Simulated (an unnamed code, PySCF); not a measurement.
Potential energy curve for BH, singlet.

- UHF/6-31G* = unrestricted Hartree-Fock/6-31G*, spherical d run with PySCF
- CASSCF(4,5)/def2-TZVP (unnamed code)
- RHF/6-31G* = restricted Hartree-Fock/6-31G*, spherical d (PySCF 2.14.0)

Energies are in kJ/mol, each relative to the lowest point of its own curve near equilibrium.

| R / Å | UHF/6-31G* | CASSCF(4,5) | RHF/6-31G* |
|---|---|---|---|
| 0.99 | 82.2 | 94.6 | 87.8 |
| 1.05 | 39.2 | 49.7 | 43.3 |
| 1.13 | 8.8 | ___ | 11.0 |
| 1.16 | 3.4 | 8.2 | 4.9 |
| 1.22 | 0.0 | 0.8 | 0.0 |
| 1.24 | 0.7 | 0.0 | 0.2 |
| 1.28 | 4.2 | 0.6 | ___ |
| 1.31 | ___ | 2.6 | 6.4 |
| 1.38 | 22.9 | ___ | ___ |
| 1.44 | 38.7 | 22.2 | 33.7 |
| 1.53 | 66.3 | 42.2 | 59.4 |
| 1.66 | 110.3 | 75.0 | 101.0 |
| 1.86 | 179.5 | 126.7 | 167.8 |
| 2.08 | 226.1 | 178.5 | 239.7 |
| 2.24 | 243.5 | 210.9 | 289.3 |
| 2.48 | 258.4 | 250.1 | 358.8 |
| 2.72 | 266.0 | 278.4 | 421.7 |
| 3.03 | 270.7 | 301.3 | ___ |
| 3.32 | 272.7 | 312.7 | 551.3 |
| 3.73 | 274.0 | — | 619.0 |
| 4.36 | 274.7 | — | 692.4 |
| 5.03 | 274.9 | — | 738.1 |

Problem. Fill in the missing entries.

Solution. 
- 1.13, CASSCF(4,5): 15.4
- 1.28, RHF/6-31G*: 2.8
- 1.31, UHF/6-31G*: 8.5
- 1.38, CASSCF(4,5): 11.3
- 1.38, RHF/6-31G*: 19.2
- 3.03, RHF/6-31G*: 493.4

A dash means that the run gave no value there, or that the column was ended at a point which the program doubted or which failed a test of continuity chosen for this set; such a test can also cut sound points.

The unrestricted determinant behind UHF/6-31G* is spin-contaminated at 0.99 to 5.03 Å (<S²> up to 1.0, against 0.00 for a pure singlet). The restricted form behind RHF/6-31G* keeps the bonding electrons paired and can't separate into open-shell fragments.
